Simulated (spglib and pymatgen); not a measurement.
Space group R-3m, hexagonal axes (No. 166); a = b = 5.022 Å, c = 11.912 Å, α = β = 90.00°, γ = 120.00°

```
atom  site  symmetry       x       y       z
----  ----  --------  ------  ------  ------
Ta      6c        3m  0.0000  0.0000  0.3745
Mn      3a       -3m  0.0000  0.0000  0.0000
V       9d      .2/m  0.5000  0.5000  0.5000
```

Problem. Decompose the zone-centre vibrations into irreducible representations and say which are IR or Raman active.

Solution. Point group -3m, 6 atoms in the primitive cell, 18 modes. Γ = A1g + Eg + A1u + 4A2u + 5Eu. Acoustic: A2u + Eu. IR active: 3A2u + 4Eu. Raman active: A1g + Eg. Silent: A1u. (Labels as in phonopy's character tables, standard setting.)

Coordinates from mp-1217985 of the Materials Project (computed, not measured). By spglib and pymatgen, symprec 0.01 Å.
